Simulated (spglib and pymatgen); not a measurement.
```cif
data_Ba12Ir12O36
_chemical_formula_sum 'Ba12 Ir12 O36'
_space_group_name_H-M_alt 'C2/c'
_space_group_IT_number 15
_space_group_name_Hall '-C 2yc'
_cell_length_a 5.81917
_cell_length_b 10.02158
_cell_length_c 14.62414
_cell_angle_alpha 90.000
_cell_angle_beta 91.891
_cell_angle_gamma 90.000
loop_
_atom_site_label
_atom_site_type_symbol
_atom_site_symmetry_multiplicity
_atom_site_Wyckoff_symbol
_atom_site_fract_x
_atom_site_fract_y
_atom_site_fract_z
_atom_site_occupancy
Ba1 Ba 4 e 0.00000 0.00390 0.75000 1
Ba2 Ba 8 f 0.00990 0.33330 0.09550 1
Ir1 Ir 4 a 0.00000 0.00000 0.00000 1
Ir2 Ir 8 f 0.01070 0.66480 0.15330 1
O1 O 8 f 0.19980 0.08980 0.40680 1
O2 O 8 f 0.05130 0.15090 0.59240 1
O3 O 8 f 0.28300 0.09650 0.05290 1
O4 O 4 e 0.00000 0.51470 0.25000 1
O5 O 8 f 0.27860 0.23460 0.24160 1
```

Q: Do the factor-group analysis of the Γ-point phonons.

A: Point group 2/m, 30 atoms in the primitive cell, 90 modes. Γ = 20Ag + 22Bg + 23Au + 25Bu. Acoustic: Au + 2Bu. IR active: 22Au + 23Bu. Raman active: 20Ag + 22Bg. Silent: none. (Labels as in phonopy's character tables, standard setting.)

The structure is the DFT-relaxed one (GGA, GGA+U or r2SCAN) of Materials Project entry mp-4307. Analysis: spglib and pymatgen, 0.01 Å.
